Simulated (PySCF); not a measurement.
Gas-phase reaction: 3 F2 + 3 GaBr ⇌ GaBr3 + 2 GaF3

Computed with PySCF and rigid-rotor harmonic-oscillator thermochemistry at 1 bar. † marks an energy on the PBE0/def2-TZVP geometry and frequencies; other levels use their own. MP2 and CCSD(T) freeze the core. 6-31G* has spherical d functions here. All species are closed-shell singlets. Br, Ga: all electrons, no relativistic terms. MP2 isn't extrapolated to the basis-set limit. CCSD(T) isn't extrapolated to the basis-set limit.

| level | ΔH°(298 K), kJ |
|---|---|
| CCSD(T)/def2-TZVPP† | … |
| HF/6-31G* | -2080 |
| HF/def2-TZVP† | -2153 |
| M06-2X/def2-TZVP† | -2111 |
| MP2/def2-TZVPP† | … |
| PBE/def2-SVP | -1861 |
| PBE0/def2-TZVP | … |
| ωB97M-V/def2-TZVP† | -1984 |
| ωB97X-V/def2-TZVP† | … |

Q: Fill in the missing entries.

A: 
- CCSD(T)/def2-TZVPP†, ΔH°(298 K), kJ: -2060
- MP2/def2-TZVPP†, ΔH°(298 K), kJ: -2206
- PBE0/def2-TZVP, ΔH°(298 K), kJ: -1975
- ωB97X-V/def2-TZVP†, ΔH°(298 K), kJ: -2036
